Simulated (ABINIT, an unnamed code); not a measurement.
An ABINIT input for a self-consistent single point of LiAuF6 (P1, 8 atoms in the cell) (DFT, PBEsol, plane waves, norm-conserving pseudopotentials (PseudoDojo nc-sr-04 PBEsol standard)):

```
# LiAuF6, PseudoDojo nc-sr-04 PBEsol standard
pp_dirpath "./"
pseudos "Li.upf, Au.upf, F.upf"
acell 10.0981114713 10.0981114713 10.0981114091
rprim
         0.4620383641    0.2667579662    0.8457900080
        -0.4620383641    0.2667579662    0.8457900080
         0.0000000000   -0.5335159356    0.8457900132
natom 8
ntypat 3
znucl 3 79 9
typat 1 2 3 3 3 3 3 3
xred
         0.5165460000    0.4709390000    0.5004740000
         0.0040820000    0.0032590000    0.9820530000
         0.7498010000    0.4149410000    0.0636420000
         0.2488380000    0.6030470000    0.8818480000
         0.0680320000    0.7589420000    0.4244260000
         0.9154640000    0.2422880000    0.6004510000
         0.3893500000    0.1034220000    0.7869430000
         0.6078880000    0.9031610000    0.2601630000
ecut 84 Ry
occopt 1
nband 36
kptopt 1
ngkpt 4 4 4
nshiftk 1
shiftk 0 0 0
nstep 50
tolvrs 1.0e-10
diemac 12
prtwf 0
prtden 0
prtvol 1
```

Write the same calculation as an input for the unnamed code.

One input that does it (others would too):

Input for the unnamed code:
```yaml
crystal:
  lattice:
    - [2.468990, 1.425472, 4.519640]
    - [-2.468990, 1.425472, 4.519640]
    - [0.000000, -2.850944, 4.519640]
  atoms:
    - { symbol: Li, position: [0.516546, 0.470939, 0.500474] }
    - { symbol: Au, position: [0.004082, 0.003259, -0.017947] }
    - { symbol: F, position: [0.749801, 0.414941, 0.063642] }
    - { symbol: F, position: [0.248838, 0.603047, 0.881848] }
    - { symbol: F, position: [0.068032, 0.758942, 0.424426] }
    - { symbol: F, position: [0.915464, 0.242288, 0.600451] }
    - { symbol: F, position: [0.389350, 0.103422, 0.786943] }
    - { symbol: F, position: [0.607888, 0.903161, 0.260163] }
kpoints:
  mp_grid: { grid: [4, 4, 4] }
hamiltonian:
  xc: pbesol
  pseudopotentials: { paw: { folder: ./paw }, kind: paw }
scf:
  occupations: { method: fixed }
output:
  forces: true
  eigenvalues: true
  stress: true
```

Basis settings and potentials, where a program has them, do not carry over. This input uses DFT, PBEsol, plane waves, PAW files made with PBE.

The starting cell comes from a database of computed structures (which also holds hypothetical and non-ambient phases and stackings), without a prior relaxation at this level. Its atoms were displaced at random from the sites of space group no. 148.
